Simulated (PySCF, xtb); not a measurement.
B(H)(OH)(SeH) (BH3OSe), SMILES OB[SeH].

Geometry optimised at PBE0-D3(BJ)/def2-TZVP. Other conformers were not sampled.

The numbers are results of IEF-PCM-B3LYP/def2-SVP in PySCF, not measurements.

The values are the electrostatic part of the solvation free energy, E(continuum) − E(gas) at the gas-phase geometry, in a cavity of scaled van der Waals radii (PySCF's table); cavitation and dispersion terms are not included. In vacuum the orbital gap is 6.88 eV. The dipole moment in vacuum is 1.95 D.

Computed values in water (ε = 78.36), acetonitrile (ε = 35.69), tetrahydrofuran (ε = 7.43):
| solvent | ε | ΔG(elec) (kcal/mol) | dipole (D) | gap (eV) |
|---|---|---|---|---|
| water | 78.36 | -5.1 | 2.67 | 6.87 |
| acetonitrile | 35.69 | -5.0 | 2.65 | 6.87 |
| tetrahydrofuran | 7.43 | -4.1 | 2.51 | 6.88 |

For comparison, GFN2-xTB/ALPB(water) (xtb, at the GFN2-xTB geometry, all terms of that model) gives -6.5 kcal/mol.
